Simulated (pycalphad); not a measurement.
CALPHAD calculation (pycalphad, COST 507 light-alloy database (1999)), 1 atm. The data set is of 1999 and partly superseded. Amounts are mole fractions of atoms.

Task: Give the equilibrium state of Al-0.5Mg-0.64Cu (at.%) at 267 °C.

Result: FCC_A1, fraction 0.984, with 0.45 Mg, 0.14 Cu at.%; ALCU_THETA, fraction 0.013, with no Mg, 33.2 Cu at.%; SPHASE, fraction 0.002, with 25.0 Mg, 25.0 Cu at.%.

Task: Give the equilibrium state of Al-0.5Mg-0.64Cu (at.%) at 387 °C.

Result: FCC_A1, fraction 0.999, with 0.50 Mg, 0.59 Cu at.%; ALCU_THETA, fraction 0.001, with no Mg, 32.8 Cu at.%.

Database names, with the compositions (at.%) that they take in these runs: ALCU_THETA: Al 67 Cu 33; SPHASE: Al 50 Mg 25 Cu 25. FCC_A1 is fcc. An entry "none" or "no" means that the model of the phase leaves that element out.
